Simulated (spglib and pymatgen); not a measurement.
## RbBrF$_{4}$ in I4/mcm

Space group I4/mcm (No. 140); a = 7.151 Å, b = 7.151 Å, c = 11.127 Å, α = 90.00°, β = 90.00°, γ = 90.00°

| atom | site | symmetry | x | y | z |
|---|---|---|---|---|---|
| Rb | 4c | 4/m.. | 0.0000 | 0.0000 | 0.0000 |
| Br | 4d | m.mm | 0.0000 | 0.5000 | 0.0000 |
| F | 16l | ..m | 0.3598 | 0.1402 | 0.1181 |

Expand the sites to the full conventional cell.

24 atoms, in fractional coordinates:

```json
[
 {"atom": "Rb", "x": "0.0000", "y": "0.0000", "z": "0.0000"},
 {"atom": "Rb", "x": "0.0000", "y": "0.0000", "z": "0.5000"},
 {"atom": "Rb", "x": "0.5000", "y": "0.5000", "z": "0.0000"},
 {"atom": "Rb", "x": "0.5000", "y": "0.5000", "z": "0.5000"},
 {"atom": "Br", "x": "0.0000", "y": "0.5000", "z": "0.0000"},
 {"atom": "Br", "x": "0.0000", "y": "0.5000", "z": "0.5000"},
 {"atom": "Br", "x": "0.5000", "y": "0.0000", "z": "0.0000"},
 {"atom": "Br", "x": "0.5000", "y": "0.0000", "z": "0.5000"},
 {"atom": "F", "x": "0.1402", "y": "0.3598", "z": "0.3819"},
 {"atom": "F", "x": "0.1402", "y": "0.3598", "z": "0.6181"},
 {"atom": "F", "x": "0.1402", "y": "0.6402", "z": "0.1181"},
 {"atom": "F", "x": "0.1402", "y": "0.6402", "z": "0.8819"},
 {"atom": "F", "x": "0.3598", "y": "0.1402", "z": "0.1181"},
 {"atom": "F", "x": "0.3598", "y": "0.1402", "z": "0.8819"},
 {"atom": "F", "x": "0.3598", "y": "0.8598", "z": "0.3819"},
 {"atom": "F", "x": "0.3598", "y": "0.8598", "z": "0.6181"},
 {"atom": "F", "x": "0.6402", "y": "0.1402", "z": "0.3819"},
 {"atom": "F", "x": "0.6402", "y": "0.1402", "z": "0.6181"},
 {"atom": "F", "x": "0.6402", "y": "0.8598", "z": "0.1181"},
 {"atom": "F", "x": "0.6402", "y": "0.8598", "z": "0.8819"},
 {"atom": "F", "x": "0.8598", "y": "0.3598", "z": "0.1181"},
 {"atom": "F", "x": "0.8598", "y": "0.3598", "z": "0.8819"},
 {"atom": "F", "x": "0.8598", "y": "0.6402", "z": "0.3819"},
 {"atom": "F", "x": "0.8598", "y": "0.6402", "z": "0.6181"}
]
```

The structure is the DFT-relaxed one (GGA, GGA+U or r2SCAN) of Materials Project entry mp-28577. Analysis: spglib and pymatgen, 0.01 Å.
